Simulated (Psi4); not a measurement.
C$_{2}$H$_{3}$O$_{2}$, charge +1, singlet (typed; the unrestricted solution is spin-contaminated), geometry from GFN2-xTB, with bond 4-1 at 3.0 times its length; HF/STO-3G in Psi4.

The Psi4 input:
```
memory 2 GB

molecule {
1 1
  C    -0.04396386    0.69544035    0.00935354
  C    -0.06464198   -0.82995851   -0.02787455
  O     0.95492356    1.40616129    0.09362745
  H    -2.97664773    2.22133191   -0.15032497
  O    -1.09460501   -1.41727701   -0.09392788
  H     0.92972043   -1.30803517    0.01232143
  H     1.86089146    0.99999905    0.14508080
}

set basis sto-3g
set reference uhf
set stability_analysis follow
set scf_type pk

energy('scf')
print_variables()
```

Output, abridged:

```
   => Loading Basis Set <=

    Name: STO-3G
    Role: ORBITAL
    Keyword: BASIS

         ---------------------------------------------------------
                                   SCF
               by Justin Turney, Rob Parrish, Andy Simmonett
                          and Daniel G. A. Smith
                              UHF Reference
         ---------------------------------------------------------

  ==> Geometry <==

    Molecular point group: c1
    Full point group: C1

    Geometry (in Angstrom), charge = 1, multiplicity = 1:

       Center              X                  Y                   Z               Mass
    ------------   -----------------  -----------------  -----------------  -----------------
         C            0.019156728909     0.693131472698     0.013080239172    12.000000000000
         C           -0.001521391091    -0.832267387302    -0.024147850828    12.000000000000
         O            1.018044148909     1.403852412698     0.097354149172    15.994914619570
         H           -2.913527141091     2.219023032698    -0.146598270828     1.007825032230
         O           -1.031484421091    -1.419585887302    -0.090201180828    15.994914619570
         H            0.992841018909    -1.310344047302     0.016048129172     1.007825032230
         H            1.924012048909     0.997690172698     0.148807499172     1.007825032230

  Running in c1 symmetry.

  Rotational constants: A =      0.79102  B =      0.15128  C =      0.12700 [cm^-1]
  Rotational constants: A =  23714.22099  B =   4535.23051  C =   3807.22872 [MHz]
  Nuclear repulsion =  105.676570269540591

  Charge       = 1
  Multiplicity = 1
  Electrons    = 30
  Nalpha       = 15
  Nbeta        = 15

  ==> Algorithm <==

  SCF Algorithm Type is PK.
  DIIS enabled.
  MOM disabled.
  Fractional occupation disabled.
  Guess Type is SAD.
  Energy threshold   = 1.00e-06
  Density threshold  = 1.00e-06
  Integral threshold = 1.00e-12

  ==> Primary Basis <==

  Basis Set: STO-3G
    Blend: STO-3G
    Number of shells: 15
    Number of basis functions: 23
    Number of Cartesian functions: 23
    Spherical Harmonics?: true
    Max angular momentum: 1

  ==> Integral Setup <==

  Using in-core PK algorithm.
   Calculation information:
      Number of atoms:                   7
      Number of AO shells:              15
      Number of primitives:             45
      Number of atomic orbitals:        23
      Number of basis functions:        23

      Integral cutoff                 1.00e-12
      Number of threads:                 1

  Performing in-core PK
  Using 76452 doubles for integral storage.
  We computed 6846 shell quartets total.
  Whereas there are 7260 unique shell quartets.

  ==> DiskJK: Disk-Based J/K Matrices <==

    J tasked:                  Yes
    K tasked:                  Yes
    wK tasked:                  No
    Schwarz Cutoff:          1E-12

  Minimum eigenvalue in the overlap matrix is 2.2406448434E-01.
  Reciprocal condition number of the overlap matrix is 1.0676592796E-01.
    Using symmetric orthogonalization.

  ==> Pre-Iterations <==

  SCF Guess: Superposition of Atomic Densities via on-the-fly atomic UHF (no occupation information).

   -------------------------
    Irrep   Nso     Nmo
   -------------------------
     A         23      23
   -------------------------
    Total      23      23
   -------------------------

  ==> Iterations <==

                        Total Energy        Delta E     RMS |[F,P]|

   @UHF iter SAD:  -221.59090647974639   -2.21591e+02   0.00000e+00
   @UHF iter   1:  -222.78045232839236   -1.18955e+00   2.83420e-02 ADIIS/DIIS
   @UHF iter   2:  -223.06400245237845   -2.83550e-01   3.76400e-02 ADIIS/DIIS
   @UHF iter   3:  -223.48508824786271   -4.21086e-01   7.10954e-03 ADIIS/DIIS
   @UHF iter   4:  -223.55749054493856   -7.24023e-02   3.64108e-03 ADIIS/DIIS
   @UHF iter   5:  -223.56030512471060   -2.81458e-03   2.69955e-03 ADIIS/DIIS
   @UHF iter   6:  -223.56265818744549   -2.35306e-03   2.09737e-03 ADIIS/DIIS
   @UHF iter   7:  -223.56571739641274   -3.05921e-03   3.66171e-04 ADIIS/DIIS
   @UHF iter   8:  -223.56580517296877   -8.77766e-05   8.25735e-05 DIIS
   @UHF iter   9:  -223.56580789872510   -2.72576e-06   4.60277e-05 DIIS
   @UHF iter  10:  -223.56580952066946   -1.62194e-06   4.55451e-06 DIIS
   @UHF iter  11:  -223.56580955667448   -3.60050e-08   1.71580e-06 DIIS
   @UHF iter  12:  -223.56580956527998   -8.60550e-09   9.53197e-07 DIIS
  Energy and wave function converged.

    Negative totally symmetric eigenvalue detected: -0.363974
    Wavefunction unstable!
    Lowest UHF->UHF stability eigenvalues:
       A -0.363974

    Rotating orbitals by 0.5 * pi / 2 radians along unstable eigenvector.
    Running SCF again with the rotated orbitals.
   @UHF iter  13:  -223.49919203413566   -2.23499e+02   1.70373e-02 ADIIS/DIIS
   @UHF iter  14:  -223.72967660588020   -2.30485e-01   6.37907e-03 ADIIS/DIIS
   @UHF iter  15:  -223.74631749100337   -1.66409e-02   2.84538e-03 ADIIS/DIIS
   @UHF iter  16:  -223.74939153882482   -3.07405e-03   6.54767e-04 ADIIS/DIIS
   @UHF iter  17:  -223.74981131355895   -4.19775e-04   4.19291e-04 ADIIS/DIIS
   @UHF iter  18:  -223.75013379875270   -3.22485e-04   2.76145e-04 ADIIS/DIIS
   @UHF iter  19:  -223.75028719349464   -1.53395e-04   1.92355e-04 ADIIS/DIIS
   @UHF iter  20:  -223.75038870630598   -1.01513e-04   1.26893e-04 ADIIS/DIIS
   @UHF iter  21:  -223.75045087831921   -6.21720e-05   8.21460e-05 DIIS
   @UHF iter  22:  -223.75047901099487   -2.81327e-05   6.59344e-05 DIIS
   @UHF iter  23:  -223.75048122029202   -2.20930e-06   6.68781e-05 DIIS
   @UHF iter  24:  -223.75045574642655    2.54739e-05   4.33655e-05 DIIS
   @UHF iter  25:  -223.75044329435485    1.24521e-05   8.96733e-06 DIIS
   @UHF iter  26:  -223.75044319021936    1.04135e-07   2.46214e-06 DIIS
   @UHF iter  27:  -223.75044319768176   -7.46240e-09   8.17989e-07 DIIS
    Negative totally symmetric eigenvalue detected: -0.052990
    Wavefunction unstable!
    Lowest UHF->UHF stability eigenvalues:
       A -0.052990

    Rotating orbitals by 0.5 * pi / 2 radians along unstable eigenvector.
    There's still a negative eigenvalue. Try modifying FOLLOW_STEP_SCALE
    or increasing MAX_ATTEMPTS (not available for PK integrals).

  ==> Post-Iterations <==

   @Spin Contamination Metric:   1.886206052E+00
   @S^2 Expected:                0.000000000E+00
   @S^2 Observed:                1.886206052E+00
   @S   Expected:                0.000000000E+00
   @S   Observed:                0.000000000E+00

    Orbital Energies [Eh]
    ---------------------

    Alpha Occupied:

       1A    -20.810541     2A    -20.669214     3A    -11.554568
       4A    -11.447567     5A     -1.786221     6A     -1.651489
       7A     -1.239481     8A     -1.132135     9A     -0.976241
      10A     -0.935213    11A     -0.874519    12A     -0.833259
      13A     -0.760749    14A     -0.730571    15A     -0.636901

    Alpha Virtual:

      16A     -0.157952    17A      0.057359    18A      0.179351
      19A      0.183975    20A      0.279843    21A      0.385479
      22A      0.528267    23A      0.716279

    Beta Occupied:

       1A    -20.814544     2A    -20.669880     3A    -11.524665
       4A    -11.446045     5A     -1.792101     6A     -1.653193
       7A     -1.193312     8A     -1.103668     9A     -0.952883
      10A     -0.900986    11A     -0.897692    12A     -0.826715
      13A     -0.741524    14A     -0.657932    15A     -0.594345

    Beta Virtual:

      16A     -0.130430    17A     -0.122268    18A      0.078812
      19A      0.206282    20A      0.316800    21A      0.405042
      22A      0.568363    23A      0.728299

    Final Occupation by Irrep:
              A
    DOCC [    15 ]
    SOCC [     0 ]
    NA   [    15 ]
    NB   [    15 ]

  @UHF Final Energy:  -223.75044319768176

   => Energetics <=

    Nuclear Repulsion Energy =            105.6765702695405906
    One-Electron Energy =                -507.0458794466302379
    Two-Electron Energy =                 177.6188659794078717
    Total Energy =                       -223.7504431976817614

  UHF NO Occupations:
  HONO-2 :   13  A 1.9988994
  HONO-1 :   14  A 1.9852496
  HONO-0 :   15  A 1.0458845
  LUNO+0 :   16  A 0.9541155
  LUNO+1 :   17  A 0.0147504
  LUNO+2 :   18  A 0.0011006
  LUNO+3 :   19  A 0.0006403

Computation Completed

Properties will be evaluated at   0.000000,   0.000000,   0.000000 [a0]

Properties computed using the SCF density matrix

 Multipole Moments:

 ------------------------------------------------------------------------------------
     Multipole            Electronic (a.u.)      Nuclear  (a.u.)        Total (a.u.)
 ------------------------------------------------------------------------------------

 L = 1.  Multiply by 2.5417464519 to convert [e a0] to [Debye]
 Dipole X            :          1.6863598            0.0030534            1.6894132
 Dipole Y            :         -1.2123007            1.7870873            0.5747866
 Dipole Z            :          0.0965576            0.0171501            0.1137077
 Magnitude           :                                                    1.7881348

 ------------------------------------------------------------------------------------

  Variable Map:
  ----------------------------------------------------------------------------
  "CURRENT ENERGY"           =>    -223.750443197682
  "CURRENT REFERENCE ENERGY" =>    -223.750443197682
  "DD SOLVATION ENERGY"      =>       0.000000000000
  "HF KINETIC ENERGY"        =>     220.833692158743
  "HF POTENTIAL ENERGY"      =>    -444.584135356425
  "HF TOTAL ENERGY"          =>    -223.750443197682
  "HF VIRIAL RATIO"          =>       2.013207907772
  "NUCLEAR REPULSION ENERGY" =>     105.676570269541
  "ONE-ELECTRON ENERGY"      =>    -507.045879446630
  "PCM POLARIZATION ENERGY"  =>       0.000000000000
  "PE ENERGY"                =>       0.000000000000
  "SCF ITERATION ENERGY"     =>    -223.750443197682
  "SCF ITERATIONS"           =>      27.000000000000
  "SCF TOTAL ENERGY"         =>    -223.750443197682
  "TWO-ELECTRON ENERGY"      =>     177.618865979408

  Array Variable Map:
  ----------------------------------------------------------------------------
  "CURRENT DIPOLE"           =>       1.689413167915 ... 0.113707656867 1 by 3
  "SCF DIPOLE"               =>       1.689413167915 ... 0.113707656867 1 by 3
  "SCF STABILITY EIGENVALUES" =>      -0.052990399147 ... -0.052990399147 1 by 1
  "SCF TOTAL ENERGIES"       =>    -221.590906479746 ... -223.750443197682 1 by 28
```

Convergence was not reached.
